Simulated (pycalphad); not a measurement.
Source of the numbers: pycalphad with the COST 507 light-alloy database (1999); pressure 1 atm. These are 1990s assessments: newer ones move some temperatures and phases. Diffusion is slow at the low end, where real alloys seldom reach equilibrium.

### Question
How does the equilibrium phase assembly of Al-10.95Cu-1.937Mg (wt.%) change on cooling from 827 °C to 107 °C?

### Answer
```csv
T (°C),phases above,phases below
620.8,LIQUID,FCC_A1 + LIQUID
524.3,FCC_A1 + LIQUID,ALCU_THETA + FCC_A1 + LIQUID
511.9,ALCU_THETA + FCC_A1 + LIQUID,ALCU_THETA + FCC_A1
472.3,ALCU_THETA + FCC_A1,ALCU_THETA + FCC_A1 + SPHASE
```
Changes were sought between steps of 40 K, so a narrower field can be missed.

Database names, with the compositions (at.%) that they take in these runs: ALCU_THETA: Al 67 Cu 32; SPHASE: Al 50 Cu 25 Mg 25. FCC_A1 is fcc.
